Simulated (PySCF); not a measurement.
Gas-phase reaction: 2 GaH2Cl + C3H8 ⇌ 2 GaCl + 3 CH4

Method: PySCF energies plus ideal-gas RRHO corrections (1 bar). † marks an energy on the PBE0/def2-TZVP geometry and frequencies. CCSD(T) freezes the core. All species are closed-shell singlets. B3LYP is the form with VWN-RPA correlation. Ga: all electrons, no relativistic terms. GaH2Cl: computed as isolated molecules; such fragments, hydroxides, amides, oligomers or adducts are transient or little studied in the gas. CCSD(T) isn't extrapolated to the basis-set limit; its ΔH°(298 K) is -87.9 kJ in def2-SVP and -93.3 kJ in def2-TZVPP. The harmonic model lacks anharmonicity and excited electronic states, which grow with temperature; levels with a mode under 35 cm⁻¹ are left out. Internal rotation in C3H8 is treated as a harmonic vibration of one conformer, which makes the entropy rough.

```
level                ΔE electronic, kJ  ΔH°(298 K), kJ  ΔS°(298 K), J/K  ΔG°(1000 K), kJ
-------------------  -----------------  --------------  ---------------  ---------------
B3LYP/def2-TZVP†                  -191            -171              241             -404
CCSD(T)/def2-TZVPP†               -114             -93              241             -326
HF/def2-TZVP†                     -146            -125              241             -358
r2SCAN/def2-TZVP†                 -117             -96              241             -329
ωB97M-V/def2-TZVP†                -137            -116              241             -349
```
ΔH° is lowest at B3LYP/def2-TZVP† and highest at CCSD(T)/def2-TZVPP†. No reference value is set beside these.
